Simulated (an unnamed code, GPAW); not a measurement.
# Which magnetic ion is it?

A crystal has the composition MBr2O, where M is a 3d element. A calculation (PBE+U, spin-orbit coupling in second variation, the unnamed code) gives:

- S: 1/2
- g: 1.8997, 1.9047, 2.0211
- moment in its sphere: 0.89 μB

Q: Name the magnetic ion and its oxidation state.

The crystal is VBr2O, space group P-1. The spin sits on V, with 2 O + 4 Br at 1.80 to 2.55 Å round it. With the usual charges of the other elements M must be +4. The high-spin ion of that charge with S = 1/2 in this row is V⁴⁺ d¹. Low-spin ions are left aside. The shift is negative along some axes (-0.103), as in a shell less than half full, and near zero or slightly positive along others (+0.019).

Measured cost of this study's runs, whether or not they are used above (VBr2O, 4 atoms), on shared hosts:

| program | run | level | k-mesh | cutoff | hardware | runs | wall time |
| --- | --- | --- | --- | --- | --- | --- | --- |
| unnamed code | SCF, magnetic anisotropy and fields at the nuclei | PBE+U, spin-polarised | 5×5×3 | 420 eV | 2 threads of AMD EPYC 9R45 (Zen 5) | 3 | 18 to 21 s each |
| unnamed code | SCF, magnetic anisotropy and fields at the nuclei | PBE, spin-polarised | 5×5×3 | 420 eV | 2 threads of AMD EPYC 9R45 (Zen 5) | 1 | 18 s |
| unnamed code | relaxation of atoms and fields at the nuclei | PBE+U, spin-polarised | 4×4×3 | 420 eV | 2 threads of AMD EPYC 9R45 (Zen 5) | 1 | 5.2 s |
| unnamed code | SCF, magnetic anisotropy and fields at the nuclei | PBE+U, spin-polarised | 7×7×4 | 420 eV | 2 threads of AMD EPYC 9R45 (Zen 5) | 1 | 25 s |

[Hosts, paths, dates, database ids (printed as entryN), source tags and the programs' standing remarks are cut or masked in the printed files.]
